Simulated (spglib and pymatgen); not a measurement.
## La3CI5: a form to analyse

```yaml
crystal:
  lattice:
    - [8.08891, 0.00000, 0.00000]
    - [-2.55716, 9.45795, 0.00000]
    - [-1.27454, -3.40176, 9.20066]
  atoms:
    - { symbol: La, position: [0.62240, 0.86100, 0.81510] }
    - { symbol: La, position: [0.37760, 0.13900, 0.18490] }
    - { symbol: La, position: [0.02920, 0.72880, 0.92200] }
    - { symbol: La, position: [0.97080, 0.27120, 0.07800] }
    - { symbol: La, position: [0.10700, 0.04050, 0.77340] }
    - { symbol: La, position: [0.89300, 0.95950, 0.22660] }
    - { symbol: C, position: [0.08690, 0.03090, 0.04180] }
    - { symbol: C, position: [0.91310, 0.96910, 0.95820] }
    - { symbol: I, position: [0.18530, 0.72850, 0.63950] }
    - { symbol: I, position: [0.81470, 0.27150, 0.36050] }
    - { symbol: I, position: [0.91030, 0.62670, 0.18320] }
    - { symbol: I, position: [0.08970, 0.37330, 0.81680] }
    - { symbol: I, position: [0.73980, 0.91200, 0.53170] }
    - { symbol: I, position: [0.26020, 0.08800, 0.46830] }
    - { symbol: I, position: [0.64820, 0.53300, 0.72160] }
    - { symbol: I, position: [0.35180, 0.46700, 0.27840] }
    - { symbol: I, position: [0.45540, 0.80780, 0.09200] }
    - { symbol: I, position: [0.54460, 0.19220, 0.90800] }
```

Question: Give the reciprocal lattice vectors (with 2π) and the volume of the Brillouin zone.

Answer: rows in 1/Å:
```
0.7768  0.2100  0.1853
0.0000  0.6643  0.2456
0.0000  0.0000  0.6829
```

Zone volume 0.3524 Å⁻³.

Question: How many irreducible k-points remain of a Γ-centred 5×4×4 mesh, with time reversal?

Answer: 42 of 80.

Coordinates from mp-568591 of the Materials Project (computed, not measured). Worked out with spglib and pymatgen to 0.01 Å.
